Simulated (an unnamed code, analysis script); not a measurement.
# Integrating the holding field of Cobalt

Runs at fixed total moment give both an energy and the field that holds the moment. Check by hand that one is the integral of the other for Cobalt, and predict a withheld energy.

Calculated with the unnamed code; PBE, PAW set soft_1.

## (1) The starting structure

The structure is hexagonal, space group P6_3/mmc (No. 194). Conventional cell: a = 2.507 Å, b = 2.507 Å, c = 4.070 Å, α = 90.00°, β = 90.00°, γ = 120.00°. Nearest to Co lie 12 Co at 2.50 to 2.51 Å.

The cell of this run holds 2 atoms, 2 of them with a starting moment; values «a cell» refer to the cell of the run in question.

## (2) One of the runs

Input file input.yaml:

```yaml
crystal:
  lattice:
    - [2.5074, 0.0, 0.0]
    - [-1.2537, 2.1714720974, 0.0]
    - [0.0, 0.0, 4.0699]
  atoms:
    - { symbol: Co, position: [0.3333333333, 0.6666666667, 0.25], spin: 0.2325 }
    - { symbol: Co, position: [0.6666666667, 0.3333333333, 0.75], spin: 0.2325 }
magnetization:
  spin_polarized: true
  initial_magnetization: 0.465
  spin_locking: { lock_magnetization: hard }
kpoints:
  mp_grid: { grid: [18, 18, 10] }
hamiltonian:
  xc: pbe
  pseudopotentials: { kind: paw, paw: { folder: soft_1 } }
scf:
  occupations: { method: fermi_dirac, width: 0.05 }
  max_iter: 120
  convergence: { dr2_threshold: 1.0e-08 }
  lower_state_search: "off"
basis:
  ecutwfc: 420.0
```

The run is started by

```sh
dft run input.yaml --threads 1 --pin off --max-ram 2560MiB --backend cpu --events-out ev --progress --plain --runs-dir out
```

Numbers of over 12 decimals in the logs are rounded to 6 here.

Log:

```text
Engine: dft, aarch64-unknown-linux-gnu
Pseudopotentials: kind: paw
Pseudopotential: Co, paw, valence charge 17, recommended cutoff 420 eV (normal), soft_1/Co.paw
Functional definition: PBE
  parameter kappa = 0.804
  parameter beta = 0.066725
  exchange = pbe_x(kappa = kappa, mu = beta*pi^2/3)
  correlation = pbe_c(beta = beta)
Crystal: 2 atoms, lattice volume = 22.160 Å³
[...]
E_nonlocal   = 867.211061
  E_hartree    = 2375.145388
  E_xc         = -184.093605
  E_vxc        = -236.936913  (∫ρ·V_xc dr)
  E_paw        = -3141.673171  (= ΣΔE_a)
  E_vpaw       = -1106.937726  (= ΣTr[D̂ρ^β])
  E_aug_tail   = -0.000026  (compensation charges beyond the density's cutoff)
  E_ewald      = -5391.274405
  E_smearing   = -0.051231  (= −TS)
  E_closure    = -0.000000  (closes the sum)
  Σ components = -10251.840806   (vs F -10251.840806, Δ=0.00e0)
[key lines of the parts left out:]
SCF converged after 9 iterations
Magnetization: 0.4650 μB (17.2325 up, 16.7675 down)
Free energy (F): -10251.840806 eV
Fermi energy:    18.132913 (↑ 18.070860, ↓ 18.194965) eV
```

Wall time 12 s (1 thread of Arm Neoverse V1, shared host); peak memory 0.38 GiB.

## (3) The table

The runs differ in the fixed total moment M alone. Energies count from a run without spin. The field is B = (E_F↑ − E_F↓)/2μB.

| M (μB a cell) | E (meV a cell) | B (T) |
| --- | --- | --- |
| 0.465 | -14.48 | -1072 |
| 0.931 | ? | -2090 |
| 1.396 | -126.02 | -2980 |
| 1.861 | -214.37 | -3529 |
| 2.327 | -315.94 | -3996 |
| 2.792 | -424.80 | -3900 |
| 3.258 | -490.73 | 531 |
| 3.723 | -402.88 | 7373 |
| 4.188 | -135.55 | 13623 |

Wanted: E at M = 0.931 μB.

## (4) The relation

Moving δN electrons from the down to the up channel costs (E_F↑ − E_F↓) δN and raises M by 2 μB δN, so dE/dM = (E_F↑ − E_F↓)/2μB = B, and one tesla is 0.05788 meV per μB. Between neighbours the trapezoid rule gives ΔE ≈ ½ (B₁ + B₂) ΔM × 0.05788:

| from M | to M | ΔE by the rule (meV) | ΔE of the runs (meV) |
| --- | --- | --- | --- |
| 0.465 | 0.931 | -42.65 | ? |
| 0.931 | 1.396 | -68.23 | ? |
| 1.396 | 1.861 | -87.60 | -88.35 |
| 1.861 | 2.327 | -101.50 | -101.58 |
| 2.327 | 2.792 | -106.27 | -108.86 |
| 2.792 | 3.258 | -45.44 | -65.93 |
| 3.258 | 3.723 | 106.38 | 87.85 |
| 3.723 | 4.188 | 282.57 | 267.33 |

So E(0.931) ≈ -14.48 + ½ × (-1072 + -2090) × 0.466 × 0.05788 = -57.13 meV.

## (5) Where the field vanishes

B changes sign from negative to positive between 2.792 and 3.258 μB, a minimum of E. Linear interpolation puts B = 0 at M = 2.792 + 3900 × 0.466 / 4432 = 3.20 μB.

## (6) Outcome

```yaml
predicted_energy: -57.1 meV
computed_energy: -57.3 meV
moment_at_b_0_by_hand_and_by_a_free_run: 3.20 and 3.22 μB
```

What this shows: The rule predicts -57.13 meV, and the run gave -57.33 meV; the trapezoid rule takes B as linear between the points. A free run settled at 3.22 μB, against 3.20 μB by hand. Among the visible rows the rule misses from 2.792 to 3.258 and 3.258 to 3.723 μB: there B bends sharply or the runs change branch. Only parallel starts were used; spin–orbit coupling and spin fluctuations are left out. Energies are free energies at a smearing of 0.05 eV, and with partly filled levels differences shift, at times strongly, as the smearing goes to zero. In doubt: the program's search for lower states was switched off, so a lower magnetic state than those reached may exist.

[Logs and program files are shortened in this print: banners, set-up blocks, solver, clock and traceback lines can be left out without a mark of their own.]

[Logs are printed without paths, hosts, clocks, repeated set-up lines and the standing remarks that a program may print on its own settings, such as how far it seeks lower states.]

[Hosts, paths, dates, database ids (printed as entryN), source tags and the programs' standing remarks are cut or masked in the printed files.]
